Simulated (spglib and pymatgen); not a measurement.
A powder of SrHg$_{3}$ is hexagonal.

Simulated powder pattern, Fe Kα, λ = 1.93735 Å (kinematic, ideal powder, no thermal factors, no anomalous dispersion; the 18 strongest lines at most, above 1 %, up to 2θ = 90°):

| 2θ (°) | I/Imax (%) |
|---|---|
| 18.51 | 12 |
| 28.42 | 4.2 |
| 32.35 | 3.3 |
| 37.53 | 25 |
| 43.54 | 23 |
| 43.60 | 100 |
| 47.69 | 2.4 |
| 55.28 | 1.7 |
| 55.32 | 6.4 |
| 58.81 | 14 |
| 62.26 | 2.6 |
| 67.73 | 18 |
| 79.98 | 19 |
| 80.09 | 3.0 |
| 84.04 | 22 |
| 84.07 | 16 |
| 88.93 | 2.0 |
| 89.04 | 2.6 |

Assign Miller indices and find the cell.

Centring P, a = b = 6.954 Å, c = 5.223 Å, α = β = 90.00°, γ = 120.00°. Lines: 18.51° (1 0 -1 0), 28.42° (1 0 -1 1), 32.35° (1 1 -2 0), 37.53° (2 0 -2 0), 43.54° (0002), 43.60° (2 0 -2 1), 47.69° (1 0 -1 2), 55.28° (1 1 -2 2), 55.32° (2 1 -3 1), 58.81° (2 0 -2 2), 62.26° (3 0 -3 1), 67.73° (2 2 -4 0), 79.98° (2 0 -2 3), 80.09° (4 0 -4 0), 84.04° (2 2 -4 2), 84.07° (4 0 -4 1), 88.93° (2 1 -3 3), 89.04° (3 2 -5 0). The structure behind the pattern has space group P6₃/mmc (No. 194); the lines alone need not fix it.

Structure: Materials Project mp-1080552, relaxed with DFT. Analysis: spglib and pymatgen, 0.01 Å.
